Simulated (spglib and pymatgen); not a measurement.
La7Rh3 structure problem

```cif
data_La14Rh6
_chemical_formula_sum 'La14 Rh6'
_space_group_name_H-M_alt 'P63mc'
_space_group_IT_number 186
_space_group_name_Hall 'P 6c -2c'
_cell_length_a 10.31586
_cell_length_b 10.31586
_cell_length_c 6.48820
_cell_angle_alpha 90.000
_cell_angle_beta 90.000
_cell_angle_gamma 120.000
loop_
_atom_site_label
_atom_site_type_symbol
_atom_site_symmetry_multiplicity
_atom_site_Wyckoff_symbol
_atom_site_fract_x
_atom_site_fract_y
_atom_site_fract_z
_atom_site_occupancy
La1 La 2 b 0.33333 0.66667 0.06712 1
La2 La 6 c 0.12511 0.25023 0.26411 1
La3 La 6 c 0.54218 0.08437 0.09313 1
Rh1 Rh 6 c 0.37995 0.18998 0.35623 1
```

Problem. List the strongest reflections for neutron radiation (λ = 1.5401 Å).

Solution. Simulated powder pattern, neutron, λ = 1.5401 Å (kinematic, ideal powder, no thermal factors, coherent scattering alone; the 30 strongest lines at most, above 1 %, up to 2θ = 90°):

| 2θ (°) | d (Å) | I/Imax (%) | hkl |
|---|---|---|---|
| 29.26 | 3.049 | 35 | (1 0 -1 2) |
| 29.79 | 2.995 | 100 | (2 1 -3 1) |
| 29.97 | 2.978 | 17 | (3 0 -3 0) |
| 33.06 | 2.706 | 49 | (3 0 -3 1) |
| 34.12 | 2.625 | 40 | (2 0 -2 2) |
| 34.75 | 2.579 | 37 | (2 2 -4 0) |
| 38.44 | 2.339 | 20 | (2 1 -3 2) |
| 38.86 | 2.315 | 11 | (3 1 -4 1) |
| 46.41 | 1.954 | 15 | (3 2 -5 1) |
| 46.61 | 1.947 | 27 | (2 0 -2 3) |
| 48.72 | 1.867 | 14 | (4 1 -5 1) |
| 52.21 | 1.750 | 39 | (3 0 -3 3) |
| 52.77 | 1.733 | 35 | (3 2 -5 2) |
| 53.11 | 1.723 | 39 | (5 0 -5 1) |
| 53.22 | 1.719 | 32 | (3 3 -6 0) |
| 58.95 | 1.565 | 15 | (5 0 -5 2) |
| 66.90 | 1.397 | 22 | (5 2 -7 1) |
| 68.23 | 1.373 | 11 | (2 2 -4 4) |
| 70.27 | 1.338 | 17 | (4 3 -7 2) |
| 73.39 | 1.289 | 13 | (5 1 -6 3) |
| 74.52 | 1.272 | 32 | (3 2 -5 4) |
| 75.89 | 1.252 | 11 | (7 0 -7 1)+(5 3 -8 1) |
| 77.79 | 1.226 | 15 | (6 0 -6 3) |
| 78.51 | 1.217 | 35 | (6 2 -8 1) |
| 78.95 | 1.211 | 26 | (2 1 -3 5) |
| 80.39 | 1.193 | 16 | (5 2 -7 3) |
| 80.84 | 1.188 | 30 | (5 3 -8 2)+(7 0 -7 2) |
| 81.20 | 1.183 | 19 | (7 1 -8 0) |
| 81.49 | 1.180 | 13 | (3 3 -6 4) |
| 88.95 | 1.099 | 23 | (5 3 -8 3)+(7 0 -7 3) |

The structure is the DFT-relaxed one (GGA, GGA+U or r2SCAN) of Materials Project entry mp-1189031. Analysis: spglib and pymatgen, 0.01 Å.
